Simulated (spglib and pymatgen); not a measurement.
Space group P6₃/mcm (No. 193); a = b = 8.673 Å, c = 5.799 Å, α = β = 90.00°, γ = 120.00°

```csv
atom,site,symmetry,x,y,z
Zr,6g,m2m,0.2557,0.2557,0.2500
Zr,4d,3.2,0.3333,0.6667,0.0000
Fe,2b,-3.m,0.0000,0.0000,0.0000
Sb,6g,m2m,0.6090,0.6090,0.2500
```

In the conventional cell, repeated periodically, the Fe atom at (0.0000, 0.0000, 0.0000) of the first cell is removed; no atom relaxes.

### Question
What space group results, and how do the sites split?

### Answer
Trigonal, point group -3m (order 12, from 24), Pearson symbol hP17. Geometry alone; nothing is said of energy. Sites in one of the equivalent settings:

Space group P-31m (No. 162); a = b = 8.673 Å, c = 5.799 Å, α = β = 90.00°, γ = 120.00°

```tsv
atom	site	symmetry	x	y	z
Zr	6k	..m	0.2557	0.2557	0.2500
Zr	2d	3.2	0.3333	0.6667	0.5000
Zr	2c	3.2	0.3333	0.6667	0.0000
Fe	1b	-3.m	0.0000	0.0000	0.5000
Sb	6k	..m	0.6090	0.6090	0.2500
```

Coordinates from mp-1189764 of the Materials Project (computed, not measured). Analysis: spglib and pymatgen, 0.01 Å.
